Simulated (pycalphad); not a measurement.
All values are pycalphad results on the COST 507 light-alloy database (1999) (1 atm), not direct measurements. These are 1990s assessments: newer ones move some temperatures and phases. Phase fractions are per mole of atoms. Diffusion is slow at the low end, where real alloys seldom reach equilibrium.

Task: Give the equilibrium state of Ti-77.6W (at.%) at 2875 K.

Result: BCC_A2, fraction 0.874, with 84.5 W at.%; LIQUID, fraction 0.126, with 29.9 W at.%.

Task: Give the equilibrium state of Ti-77.6W (at.%) at 700 K.

Result: BCC_A2, fraction 0.965, with 80.4 W at.%; HCP_A3, fraction 0.035, with 0.01 W at.%.

BCC_A2 is bcc; HCP_A3 is hcp.
